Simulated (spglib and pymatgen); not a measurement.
The cell below is in an arbitrary setting: basis, origin, orientation and order of atoms are not standard.

```
Cs2NaInBr6
1.0
    5.67836     5.67836    11.35673
    0.00000    -5.67836    -5.67836
   11.35673     5.67836     5.67836
Br Cs In Na
6 2 1 1
Direct
  0.65182   0.08180   0.81340
  0.69462   0.12460   0.29200
  0.17322   0.60320   0.81340
  0.65182   0.56040   0.81340
  0.17322   0.08180   0.29200
  0.69462   0.60320   0.29200
  0.17322   0.09250   0.80270
  0.17322   0.59250   0.30270
  0.17322   0.84250   0.05270
  0.17322   0.34250   0.55270
```

**Question.** Find the space group, the conventional cell and the occupied Wyckoff positions.

**Answer.** Cubic, point group m-3m, Pearson symbol cF40; the primitive cell holds 10 atoms. Sites, in one of the equivalent choices of origin:

Space group Fm-3m (No. 225); a = 11.357 Å, b = 11.357 Å, c = 11.357 Å, α = 90.00°, β = 90.00°, γ = 90.00°

```tsv
atom	site	symmetry	x	y	z
Cs	8c	-43m	0.2500	0.2500	0.2500
Na	4b	m-3m	0.5000	0.5000	0.5000
In	4a	m-3m	0.0000	0.0000	0.0000
Br	24e	4m.m	0.0000	0.0000	0.2393
```

The structure is the DFT-relaxed one (GGA, GGA+U or r2SCAN) of Materials Project entry mp-996943. (spglib and pymatgen; tolerance 0.01 Å.)
